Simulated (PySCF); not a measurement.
Gas-phase reaction: SnHCl₃ + 2 HCl → SnH₃Cl + 2 Cl₂

Computed with PySCF and rigid-rotor harmonic-oscillator thermochemistry at 1 bar. † marks an energy on the PBE0/def2-TZVP geometry and frequencies; other levels use their own. MP2 and CCSD(T) freeze the core. All species are closed-shell singlets. Sn: scalar-relativistic def2 core potential, no spin-orbit coupling. SnHCl₃, SnH₃Cl: computed as isolated molecules; such fragments, hydroxides, amides, oligomers or adducts are transient or little studied in the gas. MP2 isn't extrapolated to the basis-set limit; its ΔH°(298 K) is 576.4 kJ in def2-SVP and 546.8 kJ in def2-TZVPP. CCSD(T) isn't extrapolated to the basis-set limit; its ΔH°(298 K) is 544.8 kJ in def2-SVP and 519.1 kJ in def2-TZVPP. The harmonic model lacks anharmonicity and excited electronic states, which grow with temperature; levels with a mode under 35 cm⁻¹ are left out. Soft modes under 120 cm⁻¹ make the harmonic entropy rough for SnHCl₃.

| level | ΔE electronic, kJ | ΔH°(298 K), kJ | ΔS°(298 K), J/K | ΔG°(2500 K), kJ |
|---|---|---|---|---|
| BLYP/def2-TZVP† | 472 | 467 | 2 | 473 |
| CCSD(T)/def2-SVP† | 550 | 545 | 2 | 550 |
| CCSD(T)/def2-TZVPP† | 525 | 519 | 2 | 525 |
| HF/def2-TZVP† | 545 | 539 | 2 | 545 |
| M06-2X/def2-TZVP† | 528 | 523 | 2 | 528 |
| MP2/def2-TZVPP† | 552 | 547 | 2 | 553 |
| PBE/def2-SVP | 506 | 499 | 3 | 500 |
| PBE/def2-TZVP† | 480 | 474 | 2 | 480 |
| PBE0/def2-SVP† | 534 | 529 | 2 | 535 |
| PBE0/def2-TZVP | 503 | 497 | 2 | 503 |
| r2SCAN/def2-TZVP† | 519 | 513 | 2 | 519 |
ΔH° is lowest at BLYP/def2-TZVP† and highest at MP2/def2-TZVPP†. No reference value is set beside these.
